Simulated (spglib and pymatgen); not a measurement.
FeCoSn2: monoclinic, a = 5.1683 Å, b = 4.3337 Å, c = 9.3914 Å, α = 90.00°, β = 90.44°, γ = 90.00°.

Problem. Compute d for (3 1 -1) and (-2 2 3) and their interplanar angle.

Solution. d(3 1 -1) = 1.580 Å, d(-2 2 3) = 1.470 Å, angle between normals 110.4°; both lie in the zone [5 -7 8].

Problem. Give the spacings of the planes (3 3 -2) and (3 -2 1) and the angle between them.

Solution. d(3 3 -2) = 1.079 Å, d(3 -2 1) = 1.334 Å, angle between normals 90.5°; both lie in the zone [-1 -9 -15].

Problem. Compute d for (0 2 -1) and (-1 2 3) and their interplanar angle.

Solution. d(0 2 -1) = 2.111 Å, d(-1 2 3) = 1.687 Å, angle between normals 50.4°; both lie in the zone [812].

Structure: Materials Project mp-1225200, relaxed with DFT. Analysis: spglib and pymatgen, 0.01 Å.
